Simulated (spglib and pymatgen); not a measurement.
## ZrCoF6: one structure

ZrCoF6: trigonal, a = 5.6079 Å, b = 5.6079 Å, c = 13.8554 Å, α = 90.00°, β = 90.00°, γ = 120.00°.

### Question
Give the spacings of the planes (1 -2 3) and (-1 3 3) and the angle between them.

### Answer
d(1 -2 3) = 2.397 Å, d(-1 3 3) = 1.706 Å, angle between normals 126.0°; both lie in the zone [-15 -6 1].

### Question
Give the spacings of the planes (321) and (3 -1 0) and the angle between them.

### Answer
d(321) = 1.111 Å, d(3 -1 0) = 1.836 Å, angle between normals 42.7°; both lie in the zone [1 3 -9].

### Question
Give the spacings of the planes (-1 0 2) and (0 3 -1) and the angle between them.

### Answer
d(-1 0 2) = 3.977 Å, d(0 3 -1) = 1.608 Å, angle between normals 118.2°; both lie in the zone [-6 -1 -3].

The structure is the DFT-relaxed one (GGA, GGA+U or r2SCAN) of Materials Project entry mp-556360. (spglib and pymatgen; tolerance 0.01 Å.)
